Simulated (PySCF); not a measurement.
Gas-phase reaction: 2 SnCl₂ + SnO₂ = SnCl₄ + Sn₂O₂

Computed with PySCF (xtb for GFN2) and rigid-rotor harmonic-oscillator thermochemistry at 1 bar. † marks an energy on the PBE0/def2-TZVP geometry and frequencies; other levels use their own. CCSD(T) freezes the core. All species are closed-shell singlets. B3LYP is the form with VWN-RPA correlation. Sn: scalar-relativistic def2 core potential, no spin-orbit coupling. SnO₂, Sn₂O₂: computed as isolated molecules; such fragments, hydroxides, amides, oligomers or adducts are transient or little studied in the gas. CCSD(T) isn't extrapolated to the basis-set limit. Warning, large T1 diagnostic: SnO₂ (CCSD(T)/def2-SVP†).

```json
[
 {"level": "B3LYP/def2-TZVP†", "ΔH°(298 K), kJ": "(withheld)"},
 {"level": "CCSD(T)/def2-SVP†", "ΔH°(298 K), kJ": "-391"},
 {"level": "GFN2-xTB", "ΔH°(298 K), kJ": "-50"},
 {"level": "HF/def2-TZVP†", "ΔH°(298 K), kJ": "-419"},
 {"level": "M06-2X/def2-TZVP†", "ΔH°(298 K), kJ": "(withheld)"},
 {"level": "PBE/def2-SVP", "ΔH°(298 K), kJ": "(withheld)"},
 {"level": "PBE/def2-TZVP†", "ΔH°(298 K), kJ": "-285"},
 {"level": "PBE0/def2-SVP†", "ΔH°(298 K), kJ": "-368"},
 {"level": "ωB97X-V/def2-TZVP†", "ΔH°(298 K), kJ": "(withheld)"}
]
```

Q: Fill in the missing entries.

A: 
- B3LYP/def2-TZVP†, ΔH°(298 K), kJ: -304
- M06-2X/def2-TZVP†, ΔH°(298 K), kJ: -402
- PBE/def2-SVP, ΔH°(298 K), kJ: -311
- ωB97X-V/def2-TZVP†, ΔH°(298 K), kJ: -386
